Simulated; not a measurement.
dysprosium atom (Dy), quintet (core potentials on Dy); CAM-B3LYP/def2-SV(P) run with an electronic-structure code.

Here is a job for the program.
Input for the program:
```yaml
crystal:
  periodic: [false, false, false]
  atoms:
    - {symbol: Dy, position_ang: [0.00000000, 0.00000000, 0.00000000]}
basis:
  gaussian:
    orbitals: def2-SV_P_.json
    point_charges:
      - {charge: 0.5, position_ang: [-0.1694, 0.2727, -2.9828]}
hamiltonian:
  xc: cam_b3lyp
magnetization: {spin_polarized: true, initial_magnetization: 4}
```
The basis file holds def2-SV(P) in the JSON format of the Basis Set Exchange.

What does the program print? Leave out banner, timings and long lists.


```
Functional definition: CAM-B3LYP
basis functions trapped inside cores are left out: 1
455 factors; integrals over basis functions are off by at most 2.6e-4 eV
118 factors; integrals over basis functions are off by at most 5.6e-5 eV
mean field evaluation 1: about -24060.5264 eV, gradient 2.1e1 eV
mean field evaluation 2: about -24060.7647 eV, gradient 2.5e1 eV
mean field evaluation 4: about -24061.7447 eV, gradient 3.2e0 eV
mean field evaluation 8: about -24061.1911 eV, gradient 1.0e0 eV
mean field evaluation 16: about -24064.1519 eV, gradient 1.1e-1 eV
mean field evaluation 32: about -24064.1524 eV, gradient 3.7e-3 eV
mean field evaluation 64: about -24064.1524 eV, gradient 5.9e-2 eV
mean field evaluation 96: about -24064.1523 eV, gradient 5.9e-2 eV
mean field evaluation 128: about -24064.1488 eV, gradient 5.0e-1 eV
mean field -24064.15248960 eV, -884.3412927244 hartree, gradient 7.8e-6 eV, S^2 6.003788; 6 other end points of the search recorded, 0 dependent functions left out
reference -24064.15256298 eV, -884.3412954212 hartree; 21, 17 occupied and 47, 51 virtual orbitals, 455 factors
Total energy: -24064.15256298 eV, -884.3412954212 hartree
```
